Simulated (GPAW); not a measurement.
# How 11 slabs and layers screen a field along the normal

A field along the normal induces a dipole p = αE. Dividing α by ε0 and the area gives a length. How does it compare with the thickness of the slab?

Set-up. GPAW 26.7.0, plane waves, PAW setups, PBE, a dipole layer in the vacuum; atoms fixed at places relaxed without an applied field with GPAW; α from a line through fields up to ±0.2 V/Å.

Results:

```
                                      slab  outer nuclei apart (Å)  α/(ε0 A) (Å)  difference (Å)  gap on the mesh
                   honeycomb PAs monolayer                    1.32          3.88           +2.55              yes
                        1T-SrCl2 monolayer                    2.80          3.42           +0.62              yes
                        2H-WSeTe monolayer                    3.50          5.93           +2.44              yes
                        1T-SnTe2 monolayer                    3.57          6.15           +2.58               no
                            SbI3 monolayer                    3.58          5.64           +2.06              yes
                     Y2CS2 MXene monolayer                    5.75          7.55           +1.80               no
alpha-Al2Se3 ferroelectric layer monolayer                    6.27          8.00           +1.73              yes
                                Li/Cu(100)                    7.39         11.18           +3.79               no
                                Cl/Al(110)                    7.83         10.02           +2.19               no
                                 O/Ag(111)                    8.49         10.77           +2.27               no
                                  Hf(0001)                   15.12         19.87           +4.76               no
```

What this shows: The polarisable thickness runs from 3.42 to 19.87 Å. In the 6 slabs without a gap it exceeds the distance between the outer nuclei by 1.80 to 4.76 Å; for a full screen half of that is the mean height of the two image planes over the outer atoms. In the 5 gapped layers the excess is +0.62 to +2.55 Å. A dielectric of thickness t gives t(1 − 1/ε). By hand for Hf(0001): a field of 0.1 V/Å induces ε0 × 0.1 V/Å × 19.87 Å = 10.98×10⁻³ e Å per Å² of area, and a potential step of 1.99 V.

Caveats: This is the electronic response alone; ions that move would add to it in polar layers. A slab counts as gapped where its nearest levels on the mesh lie over 0.4 eV apart, which misjudges narrow gaps and semimetals. No run was spin-polarised, so magnetic states weren't tested. Layers with unlike faces were relaxed with their cell in a fully periodic cell without the dipole layer, so their atoms felt a small spurious field. A layer with an odd electron count is metallic without spin polarisation whatever its true state.

Wall times in the study that this comes from, which may hold more runs than are used here (GPAW, PBE), on shared hosts:

| run | formula | atoms | k-mesh | cutoff | hardware | runs | wall time |
| --- | --- | --- | --- | --- | --- | --- | --- |
| relaxation | various | 2 to 8 | 6×6 to 8×11 | 400 eV to 600 eV | 1 thread of Arm Neoverse V2 | 4 | 32 s to 70 min each |
| whole script | various | 2 to 8 | 6×6 to 8×11 | 400 eV | 1 thread of Arm Neoverse V2 | 32 | 4.4 s to 5.9 min each |
| relaxation | various | 3 to 5 | 9×9 to 12×12 | 400 eV to 600 eV | 1 thread of Arm Neoverse V1 | 4 | 6 min to 2.4 h each |
| whole script | various | 3 to 5 | 9×9 to 12×12 | 400 eV to 500 eV | 1 thread of Arm Neoverse V1 | 32 | 23 s to 21 min each |
| relaxation | TeWSe | 3 | 9×9 | 600 eV | 1 thread of Arm Neoverse N1 | 1 | 8.7 min |
| whole script | TeWSe | 3 | 9×9 | 400 eV | 1 thread of Arm Neoverse N1 | 8 | 35 s to 2.1 min each |
| relaxation | Al2Se3; Hf | 5 to 7 | 9×9 to 11×11 | 400 eV to 600 eV | 1 thread of Intel Xeon Platinum 8488C (Sapphire Rapids) | 2 | 7.8 to 20 min each |
| whole script | Al2Se3; Hf | 5 to 7 | 9×9 to 11×11 | 400 eV | 1 thread of Intel Xeon Platinum 8488C (Sapphire Rapids) | 16 | 23 s to 12 min each |

[Logs are printed without paths, hosts, clocks, repeated set-up lines and the standing remarks that a program may print on its own settings, such as how far it seeks lower states.]
